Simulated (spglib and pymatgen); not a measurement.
# TaSiNi: one structure

Input:

```yaml
crystal:
  lattice:
    - [6.18375, 0.00000, 0.00000]
    - [0.00000, 3.66930, 0.00000]
    - [0.00000, 0.00000, 7.01588]
  atoms:
    - { symbol: Ta, position: [0.51717, 0.25000, 0.82335] }
    - { symbol: Ta, position: [0.48283, 0.75000, 0.17665] }
    - { symbol: Ta, position: [0.98283, 0.75000, 0.32335] }
    - { symbol: Ta, position: [0.01717, 0.25000, 0.67665] }
    - { symbol: Si, position: [0.78190, 0.25000, 0.11537] }
    - { symbol: Si, position: [0.21810, 0.75000, 0.88463] }
    - { symbol: Si, position: [0.71810, 0.75000, 0.61537] }
    - { symbol: Si, position: [0.28190, 0.25000, 0.38463] }
    - { symbol: Ni, position: [0.65528, 0.25000, 0.43049] }
    - { symbol: Ni, position: [0.34472, 0.75000, 0.56951] }
    - { symbol: Ni, position: [0.84472, 0.75000, 0.93049] }
    - { symbol: Ni, position: [0.15528, 0.25000, 0.06951] }
```

### Question
Determine the space group and list the independent atoms.

### Answer
Orthorhombic, point group mmm, Pearson symbol oP12; the primitive cell holds 12 atoms. Sites, in one of the equivalent choices of origin:

Space group Pnma (No. 62); a = 6.1837 Å, b = 3.6693 Å, c = 7.0159 Å, α = 90.00°, β = 90.00°, γ = 90.00°

| atom | site | symmetry | x | y | z |
|---|---|---|---|---|---|
| Ta | 4c | .m. | 0.0172 | 0.2500 | 0.6766 |
| Si | 4c | .m. | 0.2819 | 0.2500 | 0.3846 |
| Ni | 4c | .m. | 0.1553 | 0.2500 | 0.0695 |

Coordinates from mp-1208557 of the Materials Project (computed, not measured). Analysis: spglib and pymatgen, 0.01 Å.
